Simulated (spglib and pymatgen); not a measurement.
# Ba$_{3}$LuIrRuO$_{9}$ in P6₃mc

```cif
data_Ba6Ir2Lu2O18Ru2
_chemical_formula_sum 'Ba6 Lu2 Ru2 Ir2 O18'
_space_group_name_H-M_alt 'P63mc'
_space_group_IT_number 186
_space_group_name_Hall 'P 6c -2c'
_cell_length_a 5.91274
_cell_length_b 5.91274
_cell_length_c 14.57049
_cell_angle_alpha 90.000
_cell_angle_beta 90.000
_cell_angle_gamma 120.000
loop_
_atom_site_label
_atom_site_type_symbol
_atom_site_symmetry_multiplicity
_atom_site_Wyckoff_symbol
_atom_site_fract_x
_atom_site_fract_y
_atom_site_fract_z
_atom_site_occupancy
Ba1 Ba 2 b 0.66667 0.33333 0.09160 1
Ba2 Ba 2 b 0.66667 0.33333 0.40670 1
Ba3 Ba 2 a 0.00000 0.00000 0.25010 1
Lu1 Lu 2 a 0.00000 0.00000 0.49900 1
Ru1 Ru 2 b 0.33333 0.66667 0.16200 1
Ir1 Ir 2 b 0.33333 0.66667 0.33670 1
O1 O 6 c 0.17405 0.34810 0.08690 1
O2 O 6 c 0.17375 0.34750 0.41520 1
O3 O 6 c 0.02050 0.51025 0.24920 1
```

### Question
What layers does a cut along (101) meet, and what is the surface unit cell?

### Answer
Surface mesh 5.913 Å × 15.724 Å, angle 100.8°, area 91.32 Å². The stacking repeats (up to a lateral shift) every 4.831 Å. Layers (atoms within 0.1 Å grouped), per mesh:

```csv
layer,height (Å),atoms,gap to next (Å)
1,0.09,Ba2 O6,0.34
2,0.43,Ru,0.41
3,0.83,O2,0.42
4,1.25,Ru Lu Ir,0.43
5,1.69,O2,0.39
6,2.08,Ir,0.35
7,2.43,O6 Ba2,0.91
8,3.33,Ba O,0.33
9,3.67,Lu,0.35
10,4.01,O Ba,0.91
```

Structure: Materials Project mp-1228300, relaxed with DFT. (spglib and pymatgen; tolerance 0.01 Å.)
